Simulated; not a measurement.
# Bands, cutoff and cost in G0W0 for SnSe2/SnSSe (van der Waals superlattice) (P3m1)

Wanted: a G0W0 gap for SnSe2/SnSSe (van der Waals superlattice) (P3m1) that is converged in bands and cutoff, or an estimate of the limit.

Program: an electronic-structure code. Level of theory: G0W0 on PBEsol, plane waves, PAW; PAW set soft_1. Results are calculated unless marked as measured.

The structure was built from a prototype and need not be the compound's stable phase.

### Step 1. The starting structure

Symmetry: P3m1, No. 156, trigonal system. Conventional cell: a = 3.730 Å, b = 3.730 Å, c = 12.428 Å, α = 90.00°, β = 90.00°, γ = 120.00°. Nearest to Sn lie 6 Se at 2.68 to 2.69 Å. Nearest to Se lie 3 Sn at 2.69 Å. Se has 3 Sn at 2.68 Å nearest. Nearest to Sn lie 3 S at 2.60 Å and 3 Se at 2.68 Å. Nearest to S lie 3 Sn at 2.60 Å. Se has 3 Sn at 2.68 Å nearest. It derives from S1Se1Sn1. Farther neighbours and most contacts between anions are not listed.

Coordinates:

```cif
data_structure
_symmetry_space_group_name_H-M 'P3m1'
_symmetry_Int_Tables_number 156
_cell_length_a 3.7300
_cell_length_b 3.7300
_cell_length_c 12.4281
_cell_angle_alpha 90.000
_cell_angle_beta 90.000
_cell_angle_gamma 120.000
_cell_volume 149.75
loop_
_atom_site_label
_atom_site_type_symbol
_atom_site_symmetry_multiplicity
_atom_site_Wyckoff_symbol
_atom_site_fract_x
_atom_site_fract_y
_atom_site_fract_z
_atom_site_occupancy
Sn1 Sn 1 a 0.00000 0.00000 0.23767 1
Se1 Se 1 b 0.33333 0.66667 0.36698 1
Se2 Se 1 c 0.66667 0.33333 0.10892 1
Sn2 Sn 1 c 0.66667 0.33333 0.77261 1
S1 S 1 a 0.00000 0.00000 0.88914 1
Se3 Se 1 b 0.33333 0.66667 0.64402 1
```

The structure was relaxed with PBEsol-D3(BJ). The runs that relaxed it are not among those shown.

### Step 2. 158 empty bands, screening to 60 eV

G0W0 replaces the xc potential by the self-energy, built once from these orbitals. Only a window of levels is corrected, while the sums run over the empty bands that the input names. This step takes PAW set soft_1 files.

input.yaml

```yaml
crystal:
  lattice:
    - [3.7300299615, 0.0, 0.0]
    - [-1.8650149808, 3.2303007035, 0.0]
    - [0.0, 0.0, 12.4281198983]
  atoms:
    - { symbol: Sn, position: [0.0, 0.0, 0.2376708463] }
    - { symbol: Se, position: [0.3333333333, 0.6666666667, 0.3669835274] }
    - { symbol: Se, position: [0.6666666667, 0.3333333333, 0.1089220232] }
    - { symbol: Sn, position: [0.6666666667, 0.3333333333, 0.7726054625] }
    - { symbol: S, position: [0.0, 0.0, 0.8891389907] }
    - { symbol: Se, position: [0.3333333333, 0.6666666667, 0.6440183924] }
kpoints:
  mp_grid: { grid: [6, 6, 2] }
hamiltonian:
  xc: pbesol
  pseudopotentials: { kind: paw, paw: { folder: soft_1 }, xc_functional: pbe }
scf:
  occupations: { method: fixed }
gw:
  n_empty_bands: 158
  ecut_chi: 60
  qp_bands: [v2, c2]
  qp_kpoints: band_edges
  screening: { model: contour_deformation }
```

On the command line:

```sh
$ dft run input.yaml --threads 2 --pin off --max-ram 92160MiB --backend cuda --events-out ev --progress --plain --runs-dir out --devices 1 --max-vram 13GiB
```

Numbers of over 12 decimals in the logs are rounded to 6 here.

The program printed:

```text
GPUs: using 1 of 1 available (devices: 1).
Engine: dft, x86_64-unknown-linux-gnu
Pseudopotentials: kind: paw
Pseudopotential: Sn, paw, valence charge 14, recommended cutoff 420 eV (normal), soft_1/Sn.paw
Pseudopotential: Se, paw, valence charge 16, recommended cutoff 420 eV (normal), soft_1/Se.paw
Pseudopotential: S, paw, valence charge 6, recommended cutoff 420 eV (normal), soft_1/S.paw
Functional definition: PBEsol
  exchange = pbesol_x
  correlation = pbesol_c
device memory: the entry about to start is reckoned to put 1.8 GiB on a device that reports 51.7 GiB free (of which the cap on the GPU budget leaves the run 13.0 GiB)
GPU FFT provider: cuFFT
GPU libraries: cuBLAS 13.8.2, cuFFT 12.4.0, cuSOLVER 12.3.4
Crystal: 6 atoms, lattice volume = 149.748 Å³
Basis set: ecut = 420 eV, 2945 PW (Γ)
Bands: 50, of which v1, the nominal top of the filled ones, is band 41 counted from 1 (40 counted from 0)
Symmetry: 6 space group operations
Space group: P3m1 (ITA 156), of the structure as read, at distance tolerance 5.3e-5 Å
k-points: 14 of 72 (time reversal used)
Non-local potential: Sn, projectors of the file, l = 0: 2, l = 1: 2, l = 2: 2, l = 3: 1
Non-local potential: Se, projectors of the file, l = 0: 2, l = 1: 2, l = 2: 3, l = 3: 1
Non-local potential: S, projectors of the file, l = 0: 2, l = 1: 2, l = 2: 1
PAW form: soft (Blöchl's): semilocal exchange-correlation on the pseudo side does not see the compensation charge
PAW frozen core: Sn, regenerated for the run's functional, and the local potential with it (the file was generated under x = pbe(κ = 0.804, μ = 0.219515), c = pbe(β = 0.066725))
PAW frozen core: Se, regenerated for the run's functional, and the local potential with it (the file was generated under x = pbe(κ = 0.804, μ = 0.219515), c = pbe(β = 0.066725))
PAW frozen core: S, regenerated for the run's functional, and the local potential with it (the file was generated under x = pbe(κ = 0.804, μ = 0.219515), c = pbe(β = 0.066725))
PAW one-centre angular grid: Sn, 590 points (default); XC on 64 Gauss nodes
PAW one-centre angular grid: Se, 590 points (default); XC on 64 Gauss nodes
PAW one-centre angular grid: S, 110 points (default); XC on 64 Gauss nodes
Initial density: superposition of atomic densities (chi_scale 0.1, normalization cell, long waves kept (reshape's long-wave potential 0.32 eV rms))
Initial wavefunctions: pseudopotential atomic-orbital guess
GPU buffer pool allocated for 56250 grid points (all kernels)
GPU transforms: local potential and band sums: pruned to the plane-wave sphere, on 25×25×90
Functional: x = pbesol(κ = 0.804, μ = 0.123457), c = pbesol(β = 0.046)
SCF iter   1: F=—  HF=-29060.210800 eV  |F-HF|=—  |Δ(HF+E_count)|=         —  Δρ=3.41e-2  dr2=4.93e0  ethr=3.10e-3  ⟨swp⟩=4.8  Hψ=2318  notcnv=0  defer=95
preconditioner: auto → Resta (q_TF=auto, 2.468 Å⁻¹)  ε∞=4.1  [insulator: Δε(μ)=0.092 eV  Ē_g=9.811 eV  n_scr=50 (ndim 8)  ℏωp=17.2 eV  f_vac=0.067  ε∞_Penn≈4.1]
SCF iter   2: F=—  HF=-29059.358337 eV  |F-HF|=—  |Δ(HF+E_count)|=   8.52e-1  Δρ=1.76e-2  dr2=8.20e-1  ethr=3.10e-3  ⟨swp⟩=2.2  Hψ=949  notcnv=0  defer=94
SCF iter   3: F=—  HF=-29059.224859 eV  |F-HF|=—  |Δ(HF+E_count)|=   1.33e-1  Δρ=9.26e-3  dr2=1.97e-1  ethr=1.00e-3  ⟨swp⟩=2.6  Hψ=829  notcnv=0  defer=98
SCF iter   4: F=—  HF=-29059.189610 eV  |F-HF|=—  |Δ(HF+E_count)|=   3.52e-2  Δρ=2.85e-3  dr2=1.47e-2  ethr=2.40e-4  ⟨swp⟩=2.0  Hψ=815  notcnv=0  defer=98
SCF iter   5: F=—  HF=-29059.189621 eV  |F-HF|=—  |Δ(HF+E_count)|=   1.13e-5  Δρ=7.43e-4  dr2=1.47e-3  ethr=1.80e-5  ⟨swp⟩=2.0  Hψ=1273  notcnv=0  defer=98
SCF iter   6: F=—  HF=-29059.190168 eV  |F-HF|=—  |Δ(HF+E_count)|=   5.47e-4  Δρ=3.67e-4  dr2=2.97e-4  ethr=1.79e-6  ⟨swp⟩=2.0  Hψ=1192  notcnv=0  defer=98
SCF iter   7: F=—  HF=-29059.190526 eV  |F-HF|=—  |Δ(HF+E_count)|=   3.58e-4  Δρ=1.11e-4  dr2=3.89e-5  ethr=3.62e-7  ⟨swp⟩=2.0  Hψ=1255  notcnv=0  defer=95
SCF iter   8: F=—  HF=-29059.190575 eV  |F-HF|=—  |Δ(HF+E_count)|=   4.86e-5  Δρ=4.14e-5  dr2=3.81e-6  ethr=4.74e-8  ⟨swp⟩=2.0  Hψ=1241  notcnv=0  defer=51
SCF iter   9: F=—  HF=-29059.190583 eV  |F-HF|=—  |Δ(HF+E_count)|=   7.79e-6  Δρ=1.61e-5  dr2=5.67e-7  ethr=4.64e-9  ⟨swp⟩=2.0  Hψ=1234  notcnv=0  defer=61
SCF iter  10: F=—  HF=-29059.190584 eV  |F-HF|=—  |Δ(HF+E_count)|=   8.00e-7  Δρ=6.35e-6  dr2=1.18e-7  ethr=1.22e-10  ⟨swp⟩=12.1  Hψ=3266  notcnv=0
SCF iter  11: F=-29059.190584 eV  HF=-29059.190584 eV  |F-HF|=9.28e-9  |Δ(HF+E_count)|=   1.22e-7  Δρ=2.20e-6  dr2=7.93e-9  ethr=1.22e-10  ⟨swp⟩=4.0  Hψ=2134  notcnv=0
SCF 1 converged in 11 iterations: F = -29059.190584 eV  dr2 = 7.93e-9
  greatest PAW one-centre occupation: 1.000 electrons in one spin orbital (limit 2), on the Se atom at site 2 (counted from 0), in its partial waves of l = 2
device memory: the entry about to start is reckoned to put 2.2 GiB (of the 2.2 GiB reckoned in all, the device holds 0.1 GiB already) on a device that reports 51.7 GiB free (of which the cap on the GPU budget leaves the run 13.0 GiB)
NSCF: frozen V_eff on 14 k-points
the band table was solved once the SCF had ended and its energy, with any forces and stress, was formed, with the checks that follow a solve (2668 applications of the Hamiltonian). They found nothing against the state; the energy, forces and stress were not computed again (output.eigenvalues in the input reference)
device memory: the entry about to start is reckoned to put 3.1 GiB on a device that reports 52.2 GiB free (of which the cap on the GPU budget leaves the run 13.0 GiB)
NSCF: frozen V_eff on 14 k-points
G₀W₀ screening: q 1/14
[... further progress lines ...]
SCF converged after 11 iterations
Free energy (F): -29059.190584 eV
Harris-Foulkes:  -29059.190584 eV  (|F-HF|=9.28e-9)
Internal energy: -29059.190584 eV  (E = F + TS)
E sigma→0 (E₀):  -29059.190584 eV
Fermi energy:    7.698165 eV
--- Per-component energies (eV) ---
  E_band       = -1373.746258
  E_kinetic    = 777.711023
  E_local      = -11541.623264  (includes V_loc(G=0)·N_el)
  E_nonlocal   = -729.205822
  E_hartree    = 5932.303297
  E_xc         = -590.878459
  E_vxc        = -514.368160  (∫ρ·V_xc dr)
  E_paw        = -15447.357962  (= ΣΔE_a)
  E_vpaw       = -1230.866267  (= ΣTr[D̂ρ^β])
  E_aug_tail   = -0.000566  (compensation charges beyond the density's cutoff)
  E_ewald      = -7463.795814
  E_core_change = 3.656984  (= ΣΔE_core)
  E_smearing   = -0.000000  (= −TS)
  E_closure    = -0.000000  (closes the sum)
  Σ components = -29059.190584   (vs F -29059.190584, Δ=0.00e0)
--- Band table (eV; the first three rows and the last of 14) ---
  k-point 0: bands = [... 37 lower, 7.3416, 7.3416, 7.6490, 7.6490, 8.6977, 10.2573, 10.5554, 10.8945, ... 5 higher]
  k-point 1: bands = [... 37 lower, 7.3042, 7.3042, 7.6563, 7.6563, 9.4335, 9.8935, 10.5384, 10.9428, ... 5 higher]
  k-point 2: bands = [... 37 lower, 6.5326, 7.1995, 7.4195, 7.6982, 9.6483, 10.1472, 11.2891, 11.8959, ... 5 higher]
  k-point 13: bands = [... 37 lower, 6.2094, 6.2342, 6.5368, 6.7397, 9.3469, 9.3990, 12.6417, 12.7160, ... 5 higher]
--- G₀W₀: contour deformation, 8 samples at zero and on the imaginary axis and 1 off it, 72 q-points, 158 empty bands' worth ---
  eigenvalues of the whole cell's RPA ε∞ on this k-mesh (on a slab, of 1 + 4πα/V) = 7.5851, 12.1010, 12.1010; static W/v taken at q = 0 is 0.091635
  bands read: the sum over 199 bands ends inside a degenerate multiplet in 1 slot, whose members it reads at an even weight; the widest, k=0: bands 199 to 200 (counted from 1) at 1/2 each
  gw.qp_kpoints: band_edges: 13 of 14 stored k-points solved, in 1 pass; an edge of the gap read off the rows below is read off those points alone
    valence top: of the k-points left out ik 12 came nearest to being solved in a further pass, in band 41 (counted from 1, as in the quasiparticle table): it holds the edge there only if its correction is more favourable than any solved in that band by at least 0.527 eV; those differ by 0.081 eV
    conduction bottom: of the k-points left out ik 12 came nearest to being solved in a further pass, in band 42 (counted from 1, as in the quasiparticle table): it holds the edge there only if its correction is more favourable than any solved in that band by at least 1.537 eV; those differ by 0.238 eV
  `?` marks the rows in doubt; gw_qp.tsv's column doubts and the gw_qp event give each row's grounds
    ik  band        ε_KS         Σx   Σc(E_QP)       V_xc       Z   E_QP_lin       E_QP  E_QP is
     0    40      7.6490   -17.7340     1.8666   -15.8417  0.7368     7.6233     7.6233  root
     0    41      7.6490   -17.7340     1.8666   -15.8417  0.7368     7.6233     7.6233  root
     0    42      8.6977   -11.7440    -2.9730   -15.3888  0.7778     9.3788     9.3694  root
     0    43     10.2573   -11.5097    -3.4747   -15.7021  0.7552    10.9690    10.9749  root
     1    40      7.6563   -17.7390     1.8581   -15.8559  0.7371     7.6313     7.6314  root
     1    41      7.6563   -17.7390     1.8581   -15.8559  0.7371     7.6313     7.6314  root
     1    42      9.4335   -12.1140    -3.0846   -15.8764  0.7495    10.0951    10.1112  root
     1    43      9.8935   -12.1457    -3.0718   -15.9067  0.7696    10.5935    10.5827  root
     2    40      7.4195   -17.7151     2.0937   -15.5480  0.7355     7.3459     7.3461  root
     2    41      7.6982   -17.7288     1.8833   -15.8124  0.7384     7.6650     7.6650  root
     2    42      9.6483   -11.8861    -3.2492   -15.8245  0.7530    10.3548    10.3375  root
     2    43     10.1472   -11.5530    -3.3711   -15.6038  0.7488    10.8358    10.8269  root
     3    40      7.2366   -17.7190     1.9985   -15.6610  0.7342     7.1772     7.1773  root
     3    41      7.6735   -17.6823     1.8907   -15.7555  0.7374     7.6375     7.6375  root
     3    42      9.7225   -11.6822    -3.3225   -15.6925  0.7501    10.4278    10.4102  root
     3    43     10.1583   -11.6950    -3.3351   -15.7049  0.7467    10.8413    10.8331  root
     4    40      7.1309   -17.3011     2.0560   -15.1637  0.7257     7.0491     7.0494  root
     4    41      7.4675   -17.6844     1.9752   -15.6490  0.7325     7.4072     7.4074  root
     4    42      8.7178   -10.7638    -3.0652   -14.4047  0.7597     9.3100     9.2935  root
     4    43      8.9999   -10.7865    -3.0640   -14.4180  0.7597     9.5753     9.5674  root
     5    40      7.2444   -17.5716     2.1072   -15.3714  0.7289     7.1510     7.1514  root
     5    41      7.4111   -17.5764     1.9962   -15.5140  0.7296     7.3449     7.3451  root
     5    42      8.5280   -10.5905    -2.9721   -14.1237  0.7647     9.0962     9.0890  root
     5    43      9.1546   -10.8442    -3.1970   -14.6340  0.7551     9.7631     9.7474  root
[...]
8    43      9.9722   -11.9174    -3.2430   -15.8174  0.7434    10.6422    10.6293  root ?
[...]
11    40      6.7454   -17.1552     2.2219   -14.8188  0.7187     6.6306     6.6309  root
    11    41      7.2223   -17.4325     2.0513   -15.2928  0.7295     7.1337     7.1339  root
    11    42      8.8772   -11.1446    -2.9367   -14.6563  0.7584     9.4617     9.4523  root
    11    43      9.6050   -11.7106    -3.2328   -15.5826  0.7437    10.2641    10.2442  root
    13    40      6.5368   -16.9163     2.2791   -14.5181  0.7154     6.4176     6.4177  root
    13    41      6.7397   -16.8204     2.0952   -14.6196  0.7160     6.6338     6.6342  root
    13    42      9.3469   -11.0242    -3.2638   -14.9169  0.7461     9.9861     9.9758  root
    13    43      9.3990   -10.9584    -3.1259   -14.6623  0.7509     9.9844     9.9771  root
```

The job ended after 18 s (1 × NVIDIA H100 80GB HBM3 (shared by 6 runs) with 2 threads of AMD EPYC 7R13 (Zen 3), shared host; peak memory 1.3 GiB; 23 s of CPU time).

This step gave:

```
bands summed                                 : 199
RPA ε∞ on this mesh (eigenvalues)            : 7.585, 12.10, 12.10
plane waves in the screening matrix          : 165
q-points in the mesh                         : 72
G0W0 gap on the mesh                         : 0.7463 eV
k of the valence top                         : 0, 0.1667, 0
k of the conduction bottom                   : 0, -0.5, -0.5
starting gap on the mesh                     : 0.2617 eV
Z at the valence top                         : 0.7384
Z at the conduction bottom                   : 0.7642
least direct G0W0 gap on the computed points : 1.145 eV
```

The gap on the mesh goes from 0.26 eV to 0.75 eV, a correction of +0.48 eV. Between the two edge states, bare exchange in place of the xc potential would open the gap by 4.74 eV, and correlation takes back 4.26 eV.

### Step 3. 624 empty bands, screening to 150 eV

Another rung: the empty bands reach about as high as the screening cutoff, so the two stay in balance.

Edit input.yaml of step 2 so:

```diff
@@ -20,4 +20,4 @@
 gw:
-  n_empty_bands: 158
-  ecut_chi: 60
+  n_empty_bands: 624
+  ecut_chi: 150.0
   qp_bands: [v2, c2]
```

The program printed:

```text
GPUs: using 1 of 1 available (devices: 1).
[...]
GPU FFT provider: cuFFT
GPU libraries: cuBLAS 13.8.2, cuFFT 12.4.0, cuSOLVER 12.3.4
Crystal: 6 atoms, lattice volume = 149.748 Å³
Basis set: ecut = 420 eV, 2945 PW (Γ)
Bands: 50, of which v1, the nominal top of the filled ones, is band 41 counted from 1 (40 counted from 0)
[... 1 set-up line left out ...]
[...]
k-points: 14 of 72 (time reversal used)
[...]
GPU buffer pool allocated for 56250 grid points (all kernels)
[...]
SCF iter   1: F=—  HF=-29060.210800 eV  |F-HF|=—  |Δ(HF+E_count)|=         —  Δρ=3.41e-2  dr2=4.93e0  ethr=3.10e-3  ⟨swp⟩=4.8  Hψ=2318  notcnv=0  defer=95
[...]
SCF iter  11: F=-29059.190584 eV  HF=-29059.190584 eV  |F-HF|=9.28e-9  |Δ(HF+E_count)|=   1.22e-7  Δρ=2.20e-6  dr2=7.93e-9  ethr=1.22e-10  ⟨swp⟩=4.0  Hψ=2134  notcnv=0
SCF 1 converged in 11 iterations: F = -29059.190584 eV  dr2 = 7.93e-9
[...]
NSCF: frozen V_eff on 14 k-points
[...]
G₀W₀ screening: q 1/14
[... further progress lines ...]
SCF converged after 11 iterations
Free energy (F): -29059.190584 eV
[...]
Internal energy: -29059.190584 eV  (E = F + TS)
E sigma→0 (E₀):  -29059.190584 eV
Fermi energy:    7.698165 eV
[...]
--- Band table (eV; the first three rows and the last of 14) ---
  k-point 0: bands = [... 37 lower, 7.3416, 7.3416, 7.6490, 7.6490, 8.6977, 10.2573, 10.5554, 10.8945, ... 5 higher]
  k-point 1: bands = [... 37 lower, 7.3042, 7.3042, 7.6563, 7.6563, 9.4335, 9.8935, 10.5384, 10.9428, ... 5 higher]
  k-point 2: bands = [... 37 lower, 6.5326, 7.1995, 7.4195, 7.6982, 9.6483, 10.1472, 11.2891, 11.8959, ... 5 higher]
  k-point 13: bands = [... 37 lower, 6.2094, 6.2342, 6.5368, 6.7397, 9.3469, 9.3990, 12.6417, 12.7160, ... 5 higher]
[...]
0    40      7.6490   -17.7340     1.4126   -15.8417  0.7320     7.1597     7.1694  root
     0    41      7.6490   -17.7340     1.4126   -15.8417  0.7320     7.1597     7.1694  root
     0    42      8.6977   -11.7440    -3.4359   -15.3888  0.7739     8.9072     8.9065  root
     0    43     10.2573   -11.5097    -3.9633   -15.7021  0.7498    10.4860    10.4863  root
     1    40      7.6563   -17.7390     1.4038   -15.8559  0.7323     7.1676     7.1770  root
     1    41      7.6563   -17.7390     1.4038   -15.8559  0.7323     7.1676     7.1770  root
     1    42      9.4335   -12.1140    -3.5782   -15.8764  0.7432     9.6124     9.6177  root
     1    43      9.8935   -12.1457    -3.5672   -15.9067  0.7650    10.0878    10.0872  root
[...]
13    40      6.5368   -16.9163     1.8954   -14.5181  0.7121     6.0260     6.0340  root
    13    41      6.7397   -16.8204     1.6959   -14.6196  0.7117     6.2357     6.2349  root
    13    42      9.3469   -11.0242    -3.6996   -14.9169  0.7416     9.5413     9.5400  root
    13    43      9.3990   -10.9584    -3.5571   -14.6623  0.7472     9.5463     9.5458  root
```

Wall time 64 s (1 × NVIDIA H100 80GB HBM3 (shared by 6 runs) with 2 threads); peak memory 2.6 GiB.

This step gave:

```yaml
bands_summed: 665
rpa_eps_infinity_on_this_mesh_eigenvalues: 7.555, 11.96, 11.96
plane_waves_in_the_screening_matrix: 637
q_points_in_the_mesh: 72
g0w0_gap_on_the_mesh: 0.8059 eV
k_of_the_valence_top: 0, 0.1667, 0
k_of_the_conduction_bottom: 0, -0.5, -0.5
starting_gap_on_the_mesh: 0.2617 eV
z_at_the_valence_top: 0.7335
z_at_the_conduction_bottom: 0.7604
least_direct_g0w0_gap_on_the_computed_points: 1.166 eV
```

Against the run with 6×6×2 mesh, 158 empty bands, screening to 60 eV, PAW set soft_1 files, the gap moves by +0.06 eV.

### Step 4. The runs together

Times are wall times on 1 × NVIDIA H100 80GB HBM3 (shared by 6 runs) with 2 threads of AMD EPYC 7R13 (Zen 3), shared host, good to a factor of about two.

```csv
mesh,files,frequency,bands summed,cutoff (eV),start (eV),G0W0 (eV),time,host memory (GiB)
6×6×2,PAW set soft_1,contour deformation,199,60,0.262,0.746,18 s,1.3
6×6×2,PAW set soft_1,contour deformation,665,150,0.262,0.806,64 s,2.6
```

How the two edges are built up, in eV (the quasiparticle level is the starting level plus Σx plus Σc less Vxc):

```csv
run,edge,start,Σx,Σc,Vxc,Z,QP
199 bands,valence top,7.70,-17.73,1.88,-15.81,0.74,7.67
199 bands,conduction bottom,7.96,-11.33,-2.38,-14.16,0.76,8.41
665 bands,valence top,7.70,-17.73,1.42,-15.81,0.73,7.20
665 bands,conduction bottom,7.96,-11.33,-2.78,-14.16,0.76,8.01
```

### Step 5. Summary of results

```
199 bands, 60 eV                    : 0.746 eV
665 bands, 150 eV                   : 0.806 eV
estimated limit in bands and cutoff : 0.83 eV
mesh and start                      : 6×6×2, PBEsol
```

A line in one over the bands through the two rungs gives 0.83 eV, +0.03 eV from the top rung; with two points alone it is an unchecked estimate. The rungs stand 0.09 eV (199 bands) and 0.03 eV (665 bands) from it. From 199 to 665 bands the gap moves by +0.06 eV while the time grows 3.6-fold. Σc changes by −0.46 eV at the valence top and −0.40 eV at the conduction bottom, so the levels themselves move more than the gap between them. The 6×6×2 mesh is coarse for this cell (its supercell is 22 Å along the shortest edge). The RPA ε∞ on it, from the PBEsol start, is 7.55 and 11.96; such meshes misread the long-range screening, most where the gap is narrow. The many-body steps are scalar-relativistic: spin-orbit coupling is not in them.

[Paths, hosts, dates, memory and timing lines, banners, echoed tables and standing remarks are left out of the program output.]

[Logs are printed without paths, hosts, clocks, repeated set-up lines and the standing remarks that a program may print on its own settings, such as how far it seeks lower states.]

[Runs of the session that timed out or met a known fault of the program may be left out.]

[Cells called generated may have been cut or substituted from an entry of the Crystallography Open Database or the Materials Project.]

[Hosts, paths, dates, database ids (printed as entryN), source tags and the programs' standing remarks are cut or masked in the printed files.]
